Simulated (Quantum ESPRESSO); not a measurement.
# Ni2H: the choice of pseudopotential set, part 2 of 3

Two starts of Ni2H are run at each rung of the pseudopotential set.

Quantum ESPRESSO 7.5; PBE; plane waves with GBRV 1.5 PBE potentials, no spin-orbit coupling (settings of the first rung).

So far, largest spin moment in the atom's sphere (μB): step 2 (rung 1, start ferro ++, PBE GBRV, Quantum ESPRESSO) 0.275; step 4 (rung 2, start ferro ++, PBE, Quantum ESPRESSO) 0.275; step 6 (rung 3, start ferro ++, PBE SG15, Quantum ESPRESSO) 0.204.

## (7) Rung 3, start antiferro +-

Level of this step: PBE; plane waves with SG15 PBE 1.2 potentials, no spin-orbit coupling (Quantum ESPRESSO).

File pw.in:

```
&CONTROL
  calculation = 'scf'
  prefix = 'pwscf'
  outdir = './tmp'
  pseudo_dir = './pseudo'
  disk_io = 'nowf'
  tprnfor = .true.
  tstress = .true.
/
&SYSTEM
  ibrav = 0
  nat = 3
  ntyp = 3
  ecutwfc = 70
  nbnd = 26
  occupations = 'smearing'
  smearing = 'fd'
  degauss = 0.00734986
  nspin = 2
  starting_magnetization(1) = 0.0556
  starting_magnetization(2) = -0.0556
  starting_magnetization(3) = 0
/
&ELECTRONS
  conv_thr = 6d-09
  electron_maxstep = 150
  mixing_beta = 0.3
/
ATOMIC_SPECIES
Ni1    58.6934 Ni_ONCV_PBE-1.2.upf
Ni2    58.6934 Ni_ONCV_PBE-1.2.upf
H       1.0080 H_ONCV_PBE-1.2.upf
CELL_PARAMETERS angstrom
   2.6430000000    0.0000000000    0.0000000000
  -1.3215000000    2.2889051422    0.0000000000
   0.0000000000    0.0000000000    4.3080000000
ATOMIC_POSITIONS crystal
Ni1     0.3333333333    0.6666666667    0.2330000000
Ni2     0.6666666667    0.3333333333    0.7670000000
H       0.0000000000    0.0000000000    0.0000000000
K_POINTS automatic
12 12 6 0 0 0
```

Run with:

```console
> OMP_NUM_THREADS=1 mpirun -n 4 pw.x -nk 4 -in pw.in > pw.out
```

Log:

```text
     [... lines left out ...]
Program PWSCF v.7.5 starts
     [... lines left out ...]
     number of atoms/cell      =            3
     [... lines left out ...]
     number of electrons       =        37.00
     number of Kohn-Sham states=           26
     kinetic-energy cutoff     =      70.0000  Ry
     charge density cutoff     =     280.0000  Ry
     scf convergence threshold =      6.0E-09
     [... lines left out ...]
      6 Sym. Ops. (no inversion) found
     [... lines left out ...]
     number of k points=   100  Fermi-Dirac smearing, width (Ry)=  0.0073
     [... lines left out ...]
     iteration # 14     ecut=    70.00 Ry     beta= 0.30
     [... lines left out ...]
     Magnetic moment per site  (integrated on atomic sphere of radius R)
     atom   1 (R=0.285)  charge= 15.0255  magn= -0.0009
     atom   2 (R=0.285)  charge= 15.0255  magn=  0.0003
     atom   3 (R=0.285)  charge=  1.1231  magn=  0.0000
     [... lines left out ...]
     the Fermi energy is    16.7013 ev
!    total energy              =    -617.77898803 Ry
     estimated scf accuracy    <          5.4E-09 Ry
     smearing contrib. (-TS)   =      -0.01005406 Ry
     [... lines left out ...]
     total magnetization       =    -0.00 Bohr mag/cell
     absolute magnetization    =     0.00 Bohr mag/cell
     convergence has been achieved in  14 iterations
     [... lines left out ...]
     Total force =     0.064861     Total SCF correction =     0.000166
     [... lines left out ...]
          total   stress  (Ry/bohr**3)                   (kbar)     P=      -87.49
     [... lines left out ...]
```

Run time: 58 s. Hardware: 4 MPI ranks of Intel Xeon 6975P-C (Granite Rapids), shared host; peak memory 0.4 GiB; 3.8 min of CPU time.

Numbers from this step:

```
magnetization  : 0 μB
final state    : non-magnetic
largest moment : 0 μB
```

## (8) Rung 4, start ferro ++

File pw.in:

```
&CONTROL
  calculation = 'scf'
  prefix = 'pwscf'
  outdir = './tmp'
  pseudo_dir = './pseudo'
  disk_io = 'nowf'
  tprnfor = .true.
  tstress = .true.
/
&SYSTEM
  ibrav = 0
  nat = 3
  ntyp = 2
  ecutwfc = 70
  nbnd = 27
  occupations = 'smearing'
  smearing = 'fd'
  degauss = 0.00734986
  nspin = 2
  starting_magnetization(1) = 0.0556
  starting_magnetization(2) = 0
/
&ELECTRONS
  conv_thr = 6d-09
  electron_maxstep = 150
  mixing_beta = 0.3
/
ATOMIC_SPECIES
Ni     58.6934 28_Ni_18_1.7_2.2_pbe_n_v1.0.upf
H       1.0080 01_H_1_1.0_1.0_pbe_v1.0.upf
CELL_PARAMETERS angstrom
   2.6430000000    0.0000000000    0.0000000000
  -1.3215000000    2.2889051422    0.0000000000
   0.0000000000    0.0000000000    4.3080000000
ATOMIC_POSITIONS crystal
Ni      0.3333333333    0.6666666667    0.2330000000
Ni      0.6666666667    0.3333333333    0.7670000000
H       0.0000000000    0.0000000000    0.0000000000
K_POINTS automatic
12 12 6 0 0 0
```

Log:

```text
     [... lines left out ...]
Program PWSCF v.7.5 starts
     [... lines left out ...]
     number of atoms/cell      =            3
     [... lines left out ...]
     number of electrons       =        37.00
     number of Kohn-Sham states=           27
     kinetic-energy cutoff     =      70.0000  Ry
     charge density cutoff     =     280.0000  Ry
     scf convergence threshold =      6.0E-09
     [... lines left out ...]
     12 Sym. Ops., with inversion, found
     [... lines left out ...]
     number of k points=   100  Fermi-Dirac smearing, width (Ry)=  0.0073
     [... lines left out ...]
     iteration # 13     ecut=    70.00 Ry     beta= 0.30
     [... lines left out ...]
     Magnetic moment per site  (integrated on atomic sphere of radius R)
     atom   1 (R=0.285)  charge= 15.0218  magn=  0.2089
     atom   2 (R=0.285)  charge= 15.0218  magn=  0.2089
     atom   3 (R=0.285)  charge=  1.1252  magn= -0.0040
     [... lines left out ...]
     the Fermi energy is    16.8490 ev
!    total energy              =    -626.25523520 Ry
     estimated scf accuracy    <          1.3E-09 Ry
     smearing contrib. (-TS)   =      -0.00956433 Ry
     [... lines left out ...]
     total magnetization       =     0.41 Bohr mag/cell
     absolute magnetization    =     0.47 Bohr mag/cell
     convergence has been achieved in  13 iterations
     [... lines left out ...]
     Total force =     0.063143     Total SCF correction =     0.000012
     [... lines left out ...]
          total   stress  (Ry/bohr**3)                   (kbar)     P=      -96.96
     [... lines left out ...]
```

Wall time 50 s (4 MPI ranks); peak memory 0.41 GiB.

This step gave:

| Quantity | Value |
| --- | --- |
| magnetization | 0.414 μB |
| final state | ferromagnetic |
| largest moment | 0.2089 μB |

## (9) Rung 4, start antiferro +-

File pw.in:

```
&CONTROL
  calculation = 'scf'
  prefix = 'pwscf'
  outdir = './tmp'
  pseudo_dir = './pseudo'
  disk_io = 'nowf'
  tprnfor = .true.
  tstress = .true.
/
&SYSTEM
  ibrav = 0
  nat = 3
  ntyp = 3
  ecutwfc = 70
  nbnd = 26
  occupations = 'smearing'
  smearing = 'fd'
  degauss = 0.00734986
  nspin = 2
  starting_magnetization(1) = 0.0556
  starting_magnetization(2) = -0.0556
  starting_magnetization(3) = 0
/
&ELECTRONS
  conv_thr = 6d-09
  electron_maxstep = 150
  mixing_beta = 0.3
/
ATOMIC_SPECIES
Ni1    58.6934 28_Ni_18_1.7_2.2_pbe_n_v1.0.upf
Ni2    58.6934 28_Ni_18_1.7_2.2_pbe_n_v1.0.upf
H       1.0080 01_H_1_1.0_1.0_pbe_v1.0.upf
CELL_PARAMETERS angstrom
   2.6430000000    0.0000000000    0.0000000000
  -1.3215000000    2.2889051422    0.0000000000
   0.0000000000    0.0000000000    4.3080000000
ATOMIC_POSITIONS crystal
Ni1     0.3333333333    0.6666666667    0.2330000000
Ni2     0.6666666667    0.3333333333    0.7670000000
H       0.0000000000    0.0000000000    0.0000000000
K_POINTS automatic
12 12 6 0 0 0
```

Log:

```text
     [... lines left out ...]
Program PWSCF v.7.5 starts
     [... lines left out ...]
     number of atoms/cell      =            3
     [... lines left out ...]
     number of electrons       =        37.00
     number of Kohn-Sham states=           26
     kinetic-energy cutoff     =      70.0000  Ry
     charge density cutoff     =     280.0000  Ry
     scf convergence threshold =      6.0E-09
     [... lines left out ...]
      6 Sym. Ops. (no inversion) found
     [... lines left out ...]
     number of k points=   100  Fermi-Dirac smearing, width (Ry)=  0.0073
     [... lines left out ...]
     iteration # 16     ecut=    70.00 Ry     beta= 0.30
     [... lines left out ...]
     Magnetic moment per site  (integrated on atomic sphere of radius R)
     atom   1 (R=0.285)  charge= 15.0226  magn=  0.0004
     atom   2 (R=0.285)  charge= 15.0226  magn=  0.0005
     atom   3 (R=0.285)  charge=  1.1248  magn= -0.0000
     [... lines left out ...]
     the Fermi energy is    16.8201 ev
!    total energy              =    -626.25512278 Ry
     estimated scf accuracy    <          3.9E-09 Ry
     smearing contrib. (-TS)   =      -0.01010047 Ry
     [... lines left out ...]
     total magnetization       =     0.00 Bohr mag/cell
     absolute magnetization    =     0.00 Bohr mag/cell
     convergence has been achieved in  16 iterations
     [... lines left out ...]
     Total force =     0.063407     Total SCF correction =     0.000127
     [... lines left out ...]
          total   stress  (Ry/bohr**3)                   (kbar)     P=      -98.05
     [... lines left out ...]
```

Run time: 58 s. Hardware: 4 MPI ranks; peak memory 0.4 GiB; 3.9 min of CPU time.

This step gave:

```yaml
magnetization: 0 μB
final_state: non-magnetic
largest_moment: 0 μB
```

## (10) Rung 5, start ferro ++

File pw.in:

```
&CONTROL
  calculation = 'scf'
  prefix = 'pwscf'
  outdir = './tmp'
  pseudo_dir = './pseudo'
  disk_io = 'nowf'
  tprnfor = .true.
  tstress = .true.
/
&SYSTEM
  ibrav = 0
  nat = 3
  ntyp = 2
  ecutwfc = 98
  nbnd = 27
  occupations = 'smearing'
  smearing = 'fd'
  degauss = 0.00734986
  nspin = 2
  starting_magnetization(1) = 0.0556
  starting_magnetization(2) = 0
/
&ELECTRONS
  conv_thr = 6d-09
  electron_maxstep = 150
  mixing_beta = 0.3
/
ATOMIC_SPECIES
Ni     58.6934 Ni.upf
H       1.0080 H.upf
CELL_PARAMETERS angstrom
   2.6430000000    0.0000000000    0.0000000000
  -1.3215000000    2.2889051422    0.0000000000
   0.0000000000    0.0000000000    4.3080000000
ATOMIC_POSITIONS crystal
Ni      0.3333333333    0.6666666667    0.2330000000
Ni      0.6666666667    0.3333333333    0.7670000000
H       0.0000000000    0.0000000000    0.0000000000
K_POINTS automatic
12 12 6 0 0 0
```

Log:

```text
     [... lines left out ...]
Program PWSCF v.7.5 starts
     [... lines left out ...]
     number of atoms/cell      =            3
     [... lines left out ...]
     number of electrons       =        37.00
     number of Kohn-Sham states=           27
     kinetic-energy cutoff     =      98.0000  Ry
     charge density cutoff     =     392.0000  Ry
     scf convergence threshold =      6.0E-09
     [... lines left out ...]
     12 Sym. Ops., with inversion, found
     [... lines left out ...]
     number of k points=   100  Fermi-Dirac smearing, width (Ry)=  0.0073
     [... lines left out ...]
     iteration # 12     ecut=    98.00 Ry     beta= 0.30
     [... lines left out ...]
     Magnetic moment per site  (integrated on atomic sphere of radius R)
     atom   1 (R=0.285)  charge= 15.0655  magn=  0.2732
     atom   2 (R=0.285)  charge= 15.0655  magn=  0.2732
     atom   3 (R=0.285)  charge=  1.1296  magn= -0.0056
     [... lines left out ...]
     the Fermi energy is    15.6120 ev
!    total energy              =    -672.31555718 Ry
     estimated scf accuracy    <          4.2E-09 Ry
     smearing contrib. (-TS)   =      -0.00944341 Ry
     [... lines left out ...]
     total magnetization       =     0.53 Bohr mag/cell
     absolute magnetization    =     0.61 Bohr mag/cell
     convergence has been achieved in  12 iterations
     [... lines left out ...]
     Total force =     0.064371     Total SCF correction =     0.000633
     [... lines left out ...]
          total   stress  (Ry/bohr**3)                   (kbar)     P=      -91.41
     [... lines left out ...]
```

Wall time 54 s (4 MPI ranks); peak memory 0.54 GiB.

This step gave:

```
magnetization  : 0.532 μB
final state    : ferromagnetic
largest moment : 0.2732 μB
```

## (11) Rung 5, start antiferro +-

Edit pw.in of step 10 so:

```diff
@@ -12,5 +12,5 @@
   nat = 3
-  ntyp = 2
+  ntyp = 3
   ecutwfc = 98
-  nbnd = 27
+  nbnd = 26
   occupations = 'smearing'
@@ -20,3 +20,4 @@
   starting_magnetization(1) = 0.0556
-  starting_magnetization(2) = 0
+  starting_magnetization(2) = -0.0556
+  starting_magnetization(3) = 0
 /
@@ -28,3 +29,4 @@
 ATOMIC_SPECIES
-Ni     58.6934 Ni.upf
+Ni1    58.6934 Ni.upf
+Ni2    58.6934 Ni.upf
 H       1.0080 H.upf
@@ -35,4 +37,4 @@
 ATOMIC_POSITIONS crystal
-Ni      0.3333333333    0.6666666667    0.2330000000
-Ni      0.6666666667    0.3333333333    0.7670000000
+Ni1     0.3333333333    0.6666666667    0.2330000000
+Ni2     0.6666666667    0.3333333333    0.7670000000
 H       0.0000000000    0.0000000000    0.0000000000
```

Log:

```text
     [... lines left out ...]
Program PWSCF v.7.5 starts
     [... lines left out ...]
     number of atoms/cell      =            3
     [... lines left out ...]
     number of electrons       =        37.00
     number of Kohn-Sham states=           26
     kinetic-energy cutoff     =      98.0000  Ry
     charge density cutoff     =     392.0000  Ry
     scf convergence threshold =      6.0E-09
     [... lines left out ...]
      6 Sym. Ops. (no inversion) found
     [... lines left out ...]
     number of k points=   100  Fermi-Dirac smearing, width (Ry)=  0.0073
     [... lines left out ...]
     iteration # 18     ecut=    98.00 Ry     beta= 0.30
     [... lines left out ...]
     Magnetic moment per site  (integrated on atomic sphere of radius R)
     atom   1 (R=0.285)  charge= 15.0668  magn= -0.0012
     atom   2 (R=0.285)  charge= 15.0668  magn= -0.0016
     atom   3 (R=0.285)  charge=  1.1288  magn=  0.0000
     [... lines left out ...]
     the Fermi energy is    15.5605 ev
!    total energy              =    -672.31522824 Ry
     estimated scf accuracy    <          5.4E-09 Ry
     smearing contrib. (-TS)   =      -0.01021198 Ry
     [... lines left out ...]
     total magnetization       =    -0.00 Bohr mag/cell
     absolute magnetization    =     0.00 Bohr mag/cell
     convergence has been achieved in  18 iterations
     [... lines left out ...]
     Total force =     0.064931     Total SCF correction =     0.000116
     [... lines left out ...]
          total   stress  (Ry/bohr**3)                   (kbar)     P=      -93.67
     [... lines left out ...]
```

The job ended after 73 s (4 MPI ranks; peak memory 0.53 GiB).

This step gave:

| Quantity | Value |
| --- | --- |
| magnetization | 0 μB |
| final state | non-magnetic |
| largest moment | 0 μB |

[end of part 2 of 3]

[Logs and program files are shortened in this print: banners, set-up blocks, solver, clock and traceback lines can be left out without a mark of their own.]

[Logs are printed without paths, hosts, clocks, repeated set-up lines and the standing remarks that a program may print on its own settings, such as how far it seeks lower states.]

[Hosts, paths, dates, database ids (printed as entryN), source tags and the programs' standing remarks are cut or masked in the printed files.]

[Where a cell is said to come from a database of computed structures, the database is the Materials Project.]
